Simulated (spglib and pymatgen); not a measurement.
Space group Ibam (No. 72); a = 5.950 Å, b = 10.709 Å, c = 5.099 Å, α = 90.00°, β = 90.00°, γ = 90.00°

| atom | site | symmetry | x | y | z |
|---|---|---|---|---|---|
| Fe | 4a | 222 | 0.0000 | 0.0000 | 0.2500 |
| Pd | 8j | ..m | 0.3800 | 0.1113 | 0.0000 |
| Se | 8j | ..m | 0.2982 | 0.3561 | 0.0000 |

Q: Describe the stacking of atomic layers parallel to (001) and the surface mesh of an ideal cut.

A: Surface mesh 5.950 Å × 10.709 Å, angle 90.0°, area 63.72 Å². The stacking repeats (up to a lateral shift) every 2.550 Å. Layers (atoms within 0.1 Å grouped), per mesh:

```
layer  height (Å)    atoms  gap to next (Å)
-----  ----------  -------  ---------------
1            0.00  Pd4 Se4             1.27
2            1.27      Fe2             1.27
```

Structure: Materials Project mp-12466, relaxed with DFT. (spglib and pymatgen; tolerance 0.01 Å.)
